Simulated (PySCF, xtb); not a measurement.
H5NbO5, SMILES [OH][Nb]([OH])([OH])([OH])[OH], multiplicity 1. The values are those of a single conformer.

Harmonic wavenumbers (cm⁻¹) from GFN2-xTB (xtb) at its own minimum, in rising order: 95, 100, 173, 179, 231, 259, 268, 328, 331, 347, 361, 404, 406, 424, 440, 461, 477, 530, 570, 589, 602, 638, 3548, 3554, 3558, 3602, 3616.

Q: What does B3LYP-D3(BJ)/def2-SVP (PySCF 2.14.0) give at its own minimum? (An estimate is asked for; the answer gives what the named calculation found.)

A: 21, 120, 138, 199, 219, 228, 287, 306, 334, 376, 403, 435, 445, 518, 579, 584, 620, 692, 699, 721, 723, 776, 3848, 3850, 3853, 3874, 3940. Paired by order, the mean absolute difference is 113 cm⁻¹ and the zero-point energies are 37.3 and 41.2 kcal/mol.
